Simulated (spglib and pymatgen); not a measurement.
**AlCuBr4 in P-42c**

Space group P-42c (No. 112); a = b = 5.745 Å, c = 10.565 Å, α = β = γ = 90.00°

| atom | site | symmetry | x | y | z |
|---|---|---|---|---|---|
| Al | 2b | 222. | 0.5000 | 0.0000 | 0.2500 |
| Cu | 2f | -4.. | 0.5000 | 0.5000 | 0.5000 |
| Br | 8n | 1 | 0.2605 | 0.2321 | 0.1263 |

Task: Generate every atomic position in the conventional cell.

Result: 12 atoms, in fractional coordinates:

| atom | x | y | z |
|---|---|---|---|
| Al | 0.0000 | 0.5000 | 0.7500 |
| Al | 0.5000 | 0.0000 | 0.2500 |
| Cu | 0.5000 | 0.5000 | 0.0000 |
| Cu | 0.5000 | 0.5000 | 0.5000 |
| Br | 0.2321 | 0.2605 | 0.6263 |
| Br | 0.2321 | 0.7395 | 0.8737 |
| Br | 0.2605 | 0.2321 | 0.1263 |
| Br | 0.2605 | 0.7679 | 0.3737 |
| Br | 0.7395 | 0.2321 | 0.3737 |
| Br | 0.7395 | 0.7679 | 0.1263 |
| Br | 0.7679 | 0.2605 | 0.8737 |
| Br | 0.7679 | 0.7395 | 0.6263 |

Coordinates from mp-1102536 of the Materials Project (computed, not measured). Analysis: spglib and pymatgen, 0.01 Å.
